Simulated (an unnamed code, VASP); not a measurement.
**MgSiTeSO (1T-SiSTe under honeycomb MgO, AA) in two plane-wave programs**

Wanted: the spread between two codes on one cell, functional and k mesh. The structure shown is the start of the unnamed-code relaxation below; VASP solves that cell, so the two are compared at the walk's first step.

Calculated with the unnamed code; plane waves, with VASP 6.6.1 beside it; PBE with D3(BJ).

**1. The structure**

The cell holds 5 atoms: 1 Te, 1 Si, 1 S, 1 O and 1 Mg. Cell: a = 3.331 Å, b = 3.331 Å, c = 34.310 Å, α = 90.0°, β = 90.0°, γ = 120.0°. Vacuum lies along c. The height across the vacuum is the one that the program set for its solve, not the one typed.

**2. The unnamed code: relaxation, PBE with D3(BJ)**

The unnamed code runs on its default PAW (the set named soft_2) files.

The two programs are compared at the cell with which this relaxation starts, whose forces are those of its first step.

File input.yaml:

```yaml
crystal:
  lattice:
    - [3.33064925, 0.0, 0.0]
    - [-1.665324625, 2.8844268616, 0.0]
    - [0.0, 0.0, 21.2547788508]
  atoms:
    - { symbol: Te, position: [0.6666666667, 0.3333333333, 0.3763859439] }
    - { symbol: Si, position: [0.0, 0.0, 0.4427405114] }
    - { symbol: S, position: [0.3333333333, 0.6666666667, 0.4848217393] }
    - { symbol: O, position: [0.6666666667, 0.3333333333, 0.6236140561] }
    - { symbol: Mg, position: [0.3333333333, 0.6666666667, 0.6236140561] }
  periodic: [true, true, false]
kpoints:
  mp_grid: { grid: [12, 12, 1] }
hamiltonian:
  xc: pbe
  dispersion: d3bj
scf:
  occupations: { method: fermi_dirac, width: 0.05 }
relax:
  f_tol: 0.01
  max_steps: 90
  cell: {}
```

Launch:

```
$ dft run input.yaml --threads 4 --pin off --max-ram 8192MiB --backend cpu --events-out ev --progress --plain --runs-dir out
```

Numbers of over 12 decimals in the logs are rounded to 6 here.

What it wrote:

```text
Warning: crystal.periodic: the lattice vector that does not repeat stood 0.000° off the slab's normal, 21.255 Å along it as the deck builds it. The run solves the slab on a vector along the normal, 34.310 Å long, with every atom where it was (on the deck's vector they left 16.00 Å outside them, and the widest stretch free of ions among them is 2.95 Å). A fractional position that the run reports is one of the run's ce [...]
crystal.periodic: the lattice vector that does not repeat stood 0.000° off the slab's normal, 21.255 Å along it as the deck builds it. The run solves the slab on a vector along the normal, 34.310 Å long, with every atom where it was (on the deck's vector they left 16.00 Å outside them, and the widest stretch free of ions among them is 2.95 Å). A fractional position that the run reports is one of the run's cell, which [...]
Engine: dft, x86_64-unknown-linux-gnu
Pseudopotentials: kind: paw
Pseudopotential: Te, paw, valence charge 16, recommended cutoff 420 eV (normal), Te.paw
Pseudopotential: Si, paw, valence charge 4, recommended cutoff 420 eV (normal), Si.paw
Pseudopotential: S, paw, valence charge 6, recommended cutoff 420 eV (normal), S.paw
Pseudopotential: O, paw, valence charge 6, recommended cutoff 420 eV (normal), O.paw
Pseudopotential: Mg, paw, valence charge 10, recommended cutoff 420 eV (normal), Mg.paw
Functional definition: PBE
  parameter kappa = 0.804
  parameter beta = 0.066725
  exchange = pbe_x(kappa = kappa, mu = beta*pi^2/3)
  correlation = pbe_c(beta = beta)
Crystal: 5 atoms, lattice volume = 329.612 Å³
Basis set: ecut = 420 eV, 6523 PW (Γ), exchange–correlation on 48×48×480 points (8 copies of the dense FFT grid, shifted against one another)
Bands: 26, of which v1, the nominal top of the filled ones, is band 21 counted from 1 (20 counted from 0)
Symmetry: 6 space group operations
Space group: P3m1 (ITA 156), of the structure as read, at distance tolerance 6.9e-5 Å
k-points: 19 of 144 (time reversal used)
Non-local potential: Te, projectors of the file, l = 0: 2, l = 1: 2, l = 2: 2, l = 3: 2
Non-local potential: Si, projectors of the file, l = 0: 2, l = 1: 2, l = 2: 2
Non-local potential: S, projectors of the file, l = 0: 2, l = 1: 2, l = 2: 2
Non-local potential: O, projectors of the file, l = 0: 2, l = 1: 2, l = 2: 1
Non-local potential: Mg, projectors of the file, l = 0: 3, l = 1: 2, l = 2: 1
PAW form: soft (Blöchl's): semilocal exchange-correlation on the pseudo side does not see the compensation charge
PAW one-centre angular grid: Te, 590 points (default); XC on 64 Gauss nodes
[...]
Initial wavefunctions: pseudopotential atomic-orbital guess (no wavefunctions were taken with the density)
iter 1 solved again at ethr=2.97e-6 eV; its pass at ethr=3.10e-3 eV (dr2=1.25e-3 eV) is discarded
SCF iter   1: F=—  HF=-11012.549059 eV  |F-HF|=—  |Δ(HF+E_count)|=         —  Δρ=1.56e-4  dr2=7.96e-6  ethr=2.97e-6  ⟨swp⟩=4.4  Hψ=5586  notcnv=0
eigensolver tolerance schedule: the retry pair's looser diagonalisation over-reported the residual by 155.36 of it (diagonalisation noise at 0.17 of the residual, at the tolerance the schedule requests for it); recorded, not acted on — ethr = c·dr2/N_el stays at c = 1.0e-1
preconditioner: auto → LDOS  [insulator: Δε(μ)=0.120 eV  Ē_g=9.542 eV  σ=0.050 eV  W_gap=0.52  n_scr=20 (ndim 8)  ℏωp=9.8 eV  f_vac=0.709  D(μ)=1.19/eV (n_scr^D=8)  ε∞_Penn≈2.1  β→1.0]
SCF iter   2: F=—  HF=-11012.551331 eV  |F-HF|=—  |Δ(HF+E_count)|=   2.27e-3  Δρ=7.05e-5  dr2=1.26e-5  ethr=1.90e-8  ⟨swp⟩=4.3  Hψ=1337  notcnv=0
SCF iter   3: F=—  HF=-11012.551330 eV  |F-HF|=—  |Δ(HF+E_count)|=   1.51e-6  Δρ=3.61e-5  dr2=4.51e-6  ethr=1.90e-8  ⟨swp⟩=2.9  Hψ=786  notcnv=0
SCF iter   4: F=—  HF=-11012.551331 eV  |F-HF|=—  |Δ(HF+E_count)|=   1.10e-6  Δρ=9.60e-6  dr2=2.82e-7  ethr=1.07e-8  ⟨swp⟩=2.7  Hψ=790  notcnv=0
SCF iter   5: F=—  HF=-11012.551300 eV  |F-HF|=—  |Δ(HF+E_count)|=   3.11e-5  Δρ=1.66e-6  dr2=9.65e-9  ethr=6.72e-10  ⟨swp⟩=3.0  Hψ=836  notcnv=0
SCF iter   6: F=—  HF=-11012.551300 eV  |F-HF|=—  |Δ(HF+E_count)|=   9.10e-8  Δρ=2.76e-7  dr2=2.83e-10  ethr=2.30e-11  ⟨swp⟩=3.2  Hψ=976  notcnv=0
SCF iter   7: F=-11012.551300 eV  HF=-11012.551300 eV  |F-HF|=3.34e-9  |Δ(HF+E_count)|=   1.02e-8  Δρ=6.55e-8  dr2=1.92e-11  ethr=1.00e-12  ⟨swp⟩=8.6  Hψ=3852  notcnv=0
SCF 9 converged in 7 iterations: F = -11012.551300 eV  dr2 = 1.92e-11
relax step   9: F+E_penalty+E_count = -11012.55129992 eV  Δ(F+E_penalty+E_count) = -4.825e-3 eV  max|allowed force component| = 3.518e-3 eV/Å  Δτ_max = 0.0000 Å  P = +0.101 N/m  Ω = 344.686 Å³  fix = [c, alpha, beta]  reactions: c +0.000 N/m  stress off target by 1.01e-1 N/m on what of the cell is left free  SCF on the basis re-selected at this cell (its energy is not comparable with the rows above)  (7 SCF iters)
[...]
relax step  10: F+E_penalty+E_count = -11012.55126367 eV  Δ(F+E_penalty+E_count) = +3.625e-5 eV  max|allowed force component| = 3.440e-3 eV/Å  Δτ_max = 0.0018 Å  P = +0.009 N/m  Ω = 344.985 Å³  energy of the carried Pulay correction = -6.952e-5 eV  fix = [c, alpha, beta]  reactions: c +0.000 N/m  (5 SCF iters, dr2 threshold 1.10e-8 eV, accepted)
[...]
relax step  11: F+E_penalty+E_count = -11012.55133785 eV  Δ(F+E_penalty+E_count) = -7.418e-5 eV  max|allowed force component| = 3.436e-3 eV/Å  Δτ_max = 0.0000 Å  P = +0.010 N/m  Ω = 344.985 Å³  fix = [c, alpha, beta]  reactions: c +0.000 N/m  stress off target by 9.81e-3 N/m on what of the cell is left free  SCF on the basis re-selected at this cell (its energy is not comparable with the rows above)  (7 SCF iters)
basis re-selected at this cell: Δ(F+E_penalty+E_count) = -7.418e-5 eV, ΔP = +0.001 N/m vs the last step (what re-selecting the basis moved, of the pressure what is left beyond the Pulay correction that the steps carried, after the strain that the cell walked since its last selection, with what the two solves' SCF thresholds leave and, on support functions, any second-order correction that the steps lacked; it is no m [...]
SCF converged after 7 iterations
Free energy (F): -11012.551338 eV
Harris-Foulkes:  -11012.551338 eV  (|F-HF|=1.31e-8)
Internal energy: -11012.541323 eV  (E = F + TS)
E sigma→0 (E₀):  -11012.546330 eV
Entropy (-TS):   -0.010015 eV (-2.003 meV/atom)
Fermi energy:    -4.435574 eV
--- Per-component energies (eV) ---
  E_band       = -1091.758726
  E_kinetic    = 583.225898
  E_local      = -91334.596546  (includes V_loc(G=0)·N_el)
  E_nonlocal   = -113.911786
  E_hartree    = 45298.246912
  E_xc         = -381.775656
  E_vxc        = -373.070239  (∫ρ·V_xc dr)
  E_paw        = -6225.088537  (= ΣΔE_a)
  E_vpaw       = -449.902087  (= ΣTr[D̂ρ^β])
  E_aug_tail   = 0.002247  (compensation charges beyond the density's cutoff)
  E_ewald      = 41162.653650
  E_disp       = -1.297505  (pairwise vdW)
  E_smearing   = -0.010015  (= −TS)
  E_closure    = -0.000000  (closes the sum)
  Σ components = -11012.551338   (vs F -11012.551338, Δ=0.00e0)
--- Forces (eV/Å), atoms counted from 1 ---
  atom   1  Te     0.00000000     0.00000000     0.00256901
  atom   2  Si     0.00000000    -0.00000000    -0.00343675
  atom   3  S     -0.00000000    -0.00000000     0.00103957
  atom   4  O      0.00000000    -0.00000000     0.00012460
  atom   5  Mg     0.00000000     0.00000000    -0.00030096
  max |Σ_I F_I| component: 4.52e-6 eV/Å
--- 2D stress c σ (N/m, compression-positive) ---
        0.009806       0.000000      -0.000000
        0.000000       0.009806      -0.000000
       -0.000000      -0.000000       0.000000
  P = ½ c Tr σ = 0.0098 N/m
--- Relaxed structure (9 steps of the walk, 9 accepted, 2 SCFs on fresh bases) ---
  F+E_penalty+E_count = -11012.55133785 eV   max|allowed force component| = 3.436e-3 eV/Å   (the final SCF, on the basis selected at the relaxed cell)
  cell:  # Å, volume = 344.9854 Å³
    - [3.407434, 0, 0]
    - [-1.703717, 2.950925, 0]
    - [0, 0, 34.309558]
  atoms:
    - { symbol: Te, position: [0.666667, 0.333333, 0.218474] }
    - { symbol: Si, position: [0, 0, 0.270848] }
    - { symbol: S, position: [0.333333, 0.666667, 0.307295] }
    - { symbol: O, position: [0.666667, 0.333333, 0.392368] }
    - { symbol: Mg, position: [0.333333, 0.666667, 0.391470] }
```

Elapsed: 24 s, on 4 threads of Intel Xeon 6975P-C (Granite Rapids), shared host; peak memory 0.9 GiB.

**3. VASP: single point, PBE with D3(BJ), start cell**

The same cell, functional, mesh and smearing now go to VASP, with its own data sets.

Lines of VASP's logs that name or quote its potential files are left out.

File INCAR:

```
SYSTEM = MgSiTeSO
PREC = Accurate
ENCUT = 520
EDIFF = 1E-06
NELM = 120
ISMEAR = -1
SIGMA = 0.05
LREAL = .FALSE.
ALGO = Normal
GGA = PE
IVDW = 12
NBANDS = 18
LORBIT = 11
LWAVE = .FALSE.
LCHARG = .FALSE.
ISIF = 2
LDIPOL = .TRUE.
IDIPOL = 3
DIPOL = 0.5 0.5 0.316
LVHAR = .TRUE.
LASPH = .TRUE.
GGA_COMPAT = .FALSE.
NELMDL = -8
KPAR = 2
```

File POSCAR:

```
MgSiTeSO
1.0
    3.3306490000      0.0000000000      0.0000000000
   -1.6653250000      2.8844270000      0.0000000000
    0.0000000000      0.0000000000     34.3095580000
Te Si S O Mg
1 1 1 1 1
Direct
    0.6666669246      0.3333334489      0.2331711764
    0.0000002579      0.0000001156      0.2742778558
    0.3333335913      0.6666667822      0.3003471802
    0.6666669246      0.3333334489      0.3863290515
    0.3333335913      0.6666667822      0.3863290515
```

File KPOINTS:

```
Automatic mesh
0
Gamma
12 12 1
0 0 0
```

The projector-augmented-wave data sets are Te, Si, S, O and Mg (PBE family, release 64).

Launch:

```
$ mpirun -np 2 vasp_std
```

What it wrote:

```text
[banner, memory and clock lines left out]
running    2 mpi-ranks, on    1 nodes
 distrk:  each k-point on    1 cores,    2 groups
 distr:  one band on    1 cores,    1 groups

 POSCAR found type information on POSCAR TeSiS O Mg
 POSCAR found :  5 types and       5 ions
 LDA part: xc-table for (Slater+PW92), standard interpolation
 POSCAR, INCAR and KPOINTS ok, starting setup
 FFT: planning ... GRIDC
 FFT: planning ... GRID_SOFT
 FFT: planning ... GRID
 WAVECAR not read
 entering main loop
       N       E                     dE             d eps       ncg     rms          rms(c)
DAV:   1     0.212150593545E+03    0.21215E+03   -0.81345E+03   692   0.957E+02
DAV:   2     0.780907436082E+01   -0.20434E+03   -0.19630E+03  1076   0.192E+02
DAV:   3    -0.241177211277E+02   -0.31927E+02   -0.31761E+02   774   0.922E+01
DAV:   4    -0.250329741529E+02   -0.91525E+00   -0.91350E+00   956   0.192E+01
DAV:   5    -0.250523903443E+02   -0.19416E-01   -0.19414E-01  1108   0.250E+00
DAV:   6    -0.250525121470E+02   -0.12180E-03   -0.12180E-03  1006   0.181E-01
DAV:   7    -0.250525179948E+02   -0.58477E-05   -0.58474E-05  1116   0.327E-02
DAV:   8    -0.250525180761E+02   -0.81369E-07   -0.81245E-07   934   0.303E-03    0.197E+01
DAV:   9    -0.214491887150E+02    0.36033E+01   -0.14904E+01   872   0.230E+01    0.990E+00
DAV:  10    -0.213395127723E+02    0.10968E+00   -0.11293E+00   880   0.601E+00    0.576E+00
DAV:  11    -0.212789605218E+02    0.60552E-01   -0.30290E-01   958   0.376E+00    0.962E-01
DAV:  12    -0.212686368432E+02    0.10324E-01   -0.11262E-01   926   0.174E+00    0.560E-01
DAV:  13    -0.212666096630E+02    0.20272E-02   -0.65480E-03   914   0.449E-01    0.373E-01
DAV:  14    -0.212657673217E+02    0.84234E-03   -0.12405E-03   948   0.190E-01    0.232E-01
[...]
DAV:  21    -0.212655443896E+02   -0.66287E-04   -0.40318E-06   800   0.856E-03    0.215E-03
DAV:  22    -0.212656041963E+02   -0.59807E-04   -0.34637E-06   778   0.503E-03    0.166E-03
DAV:  23    -0.212656331480E+02   -0.28952E-04   -0.14701E-06   780   0.336E-03    0.837E-04
DAV:  24    -0.212656479733E+02   -0.14825E-04   -0.64239E-07   734   0.220E-03    0.457E-04
DAV:  25    -0.212656592623E+02   -0.11289E-04   -0.62401E-07   742   0.180E-03    0.624E-04
DAV:  26    -0.212656619736E+02   -0.27113E-05   -0.89710E-08   742   0.103E-03    0.373E-04
DAV:  27    -0.212656638587E+02   -0.18851E-05   -0.43396E-08   722   0.761E-04    0.229E-04
DAV:  28    -0.212656643905E+02   -0.53182E-06   -0.12793E-08   736   0.416E-04
   1 F= -.22732037E+02 E0= -.22728269E+02  d E =-.753606E-02
```

Hardware: 2 MPI ranks of Intel Xeon Platinum 8559C (Emerald Rapids), shared host.

OUTCAR, selected parts (step 3):

```text
ion  position               nearest neighbor table
   1  0.667  0.333  0.233-   2 2.38   2 2.38   2 2.38   3 3.00   3 3.00   3 3.00
   2  0.000  0.000  0.274-   3 2.12   3 2.12   3 2.12   1 2.38   1 2.38   1 2.38
   3  0.333  0.667  0.300-   2 2.12   2 2.12   2 2.12   5 2.95   1 3.00   1 3.00   1 3.00
   4  0.667  0.333  0.386-   5 1.92   5 1.92   5 1.92
   5  0.333  0.667  0.386-   4 1.92   4 1.92   4 1.92   3 2.95

  LATTYP: Found a hexagonal cell.
 ALAT       =     3.3306490000
 C/A-ratio  =    10.3011629265

 Subroutine GETGRP returns: Found  6 space group operations
 (whereof  6 operations were pure point group operations)

The static configuration has the point symmetry C_3v.

 Found     19 irreducible k-points:

   k-points           NKPTS =     19   k-points in BZ     NKDIM =     19   number of bands    NBANDS=     18

   dimension x,y,z NGX =    28 NGY =   28 NGZ =  256
   dimension x,y,z NGXF=    56 NGYF=   56 NGZF=  512

   ENCUT  =  520.0 eV  38.22 Ry    6.18 a.u.   6.19  6.19 63.79*2*pi/ulx,y,z

   NELECT =      24.0000    total number of electrons

 k-points in reciprocal lattice and weights: Automatic mesh
   0.00000000  0.00000000  0.00000000       0.007
   0.08333333  0.00000000  0.00000000       0.042
   0.16666667  0.00000000  0.00000000       0.042
   0.25000000  0.00000000  0.00000000       0.042
   0.33333333 -0.00000000  0.00000000       0.042
   0.41666667 -0.00000000  0.00000000       0.042
   0.50000000  0.00000000  0.00000000       0.021
   0.08333333  0.08333333  0.00000000       0.042
   0.16666667  0.08333333  0.00000000       0.083
[...]
0.33333333  0.25000000  0.00000000       0.083
   0.33333333  0.33333333  0.00000000       0.014

 dipolmoment           0.000000      0.000000      0.007919 electrons x Angstroem

 average (electrostatic) potential at core
       1 -96.2487       2 -92.4157       3 -94.5732       4 -74.8045       5 -40.7014

 E-fermi :  -2.1843

 k-point     1 :       0.0000    0.0000    0.0000
  band No.  band energies     occupation
    ...
      8      -3.0484      2.00000
      9      -3.0484      2.00000
     10      -2.9815      2.00000
     11      -2.4965      1.99612
     12      -2.4965      1.99612
     13      -0.6348      0.00000
     14       1.1860      0.00000
     15       2.1200      0.00000
     16       2.2945      0.00000
     17       2.2945      0.00000
    ...

 k-point     2 :       0.0833    0.0000    0.0000
  band No.  band energies     occupation
    ...
      8      -3.2674      2.00000
      9      -3.0988      2.00000
     10      -3.0641      2.00000
     11      -2.8699      2.00000
     12      -2.3422      1.91846
     13      -0.1340      0.00000
     14       1.3248      0.00000
     15       1.7083      0.00000
     16       2.1191      0.00000
     17       2.2086      0.00000
    ...

 k-point     3 :       0.1667    0.0000    0.0000
  band No.  band energies     occupation
    ...
      8      -4.0052      2.00000
      9      -3.6372      2.00000
     10      -3.1086      2.00000
     11      -2.8621      2.00000
     12      -2.1880      1.03692
     13      -0.0924      0.00000
     14       1.6969      0.00000
     15       1.8729      0.00000
     16       2.2444      0.00000
     17       2.3724      0.00000
    ...

 Edisp (eV)   -1.46637

  Total      13.76147    13.76147    14.22999    -0.00000     0.00000    -0.00000
  in kB      66.89164    66.89166    69.16901    -0.00001     0.00000    -0.00000
  external pressure =       67.65 kB  Pullay stress =        0.00 kB

  energy-cutoff  :      520.00
  volume of cell :      329.61
      direct lattice vectors                 reciprocal lattice vectors
     3.330649000  0.000000000  0.000000000     0.300241785  0.173344706  0.000000000
    -1.665325000  2.884427000  0.000000000     0.000000000  0.346689308  0.000000000
     0.000000000  0.000000000 34.309558000     0.000000000  0.000000000  0.029146397

 POSITION                                       TOTAL-FORCE (eV/Angst)
 -----------------------------------------------------------------------------------
      1.66532      0.96148      8.00000        -0.000000     -0.000000     -6.501527
      0.00000      0.00000      9.41035         0.000000     -0.000000      0.598113
      0.00000      1.92295     10.30478        -0.000000      0.000000      5.965976
      1.66532      0.96148     13.25478         0.000000     -0.000000      0.132378
      0.00000      1.92295     13.25478         0.000000     -0.000000     -0.194941
 -----------------------------------------------------------------------------------
    total drift:                               -0.001313     -0.000660     -0.000430

  FREE ENERGIE OF THE ION-ELECTRON SYSTEM (eV)
  ---------------------------------------------------
  free  energy   TOTEN  =       -22.7320370296 eV

  energy  without entropy=      -22.7245009670  energy(sigma->0) =      -22.72826900

 vacuum level on the upper side and lower side of the slab         2.854         2.705

 total charge
# of ion       s       p       d       tot
------------------------------------------
    1        1.395   2.212   0.107   3.714
    2        0.704   1.000   0.000   1.704
    3        1.338   2.551   0.000   3.889
    4        1.547   3.506   0.000   5.053
    5        0.169   0.181   0.073   0.423
--------------------------------------------------
tot          5.154   9.449   0.180  14.783

[... 3 further parts left out ...]
```

**4. Differences**

Known differences besides the potentials themselves: the unnamed code cuts the interaction across the vacuum, VASP repeats the sheet with a dipole correction (LDIPOL); the data sets hold 42 valence electrons in the unnamed code (on its default PAW (the set named soft_2) files) and 24 in VASP; the cutoff is 420 eV in the unnamed code and 520 eV in VASP. Total energies have different zeros and are not compared.

Forces (eV/Å; atoms numbered as in POSCAR):

```tsv
atom	unnamed code x, y, z	VASP x, y, z
Te1	0.000, 0.000, -6.420	0.000, 0.000, -6.502
Si2	0.000, 0.000, 0.483	0.000, 0.000, 0.598
S3	0.000, 0.000, 5.996	0.000, 0.000, 5.966
O4	0.000, 0.000, 0.132	0.000, 0.000, 0.132
Mg5	0.000, 0.000, -0.191	0.000, 0.000, -0.195
```

The forces differ by 37 meV/Å r.m.s., which is 1.6 % of the r.m.s. force of 2.284 eV/Å (both taken over all components). Where the cell holds vacuum, a pressure given here is an average over it and none of the material.

**5. Summary of results**

| Quantity | Value |
| --- | --- |
| r.m.s. force difference (single point, PBE with D3(BJ), start cell) | 1.6 % of the r.m.s. force |

The r.m.s. force difference is 1.6 % of the r.m.s. force (single point, PBE with D3(BJ), start cell), within the 3 % picked in this series as the mark of a large difference. The data sets hold unlike numbers of valence electrons (42 in the unnamed code and 24 in VASP), so part of the differences may come from the potentials. How closely two codes agree says nothing of how well the functional describes the real material.

[Lines on the potential files, build, host, timing and source positions are cut from VASP's logs without a mark.]

[Logs are printed without paths, hosts, clocks, repeated set-up lines and the standing remarks that a program may print on its own settings, such as how far it seeks lower states.]

[Hosts, paths, dates, database ids (printed as entryN), source tags and the programs' standing remarks are cut or masked in the printed files.]

[VASP runs that did not converge can be left out without a line of their own.]
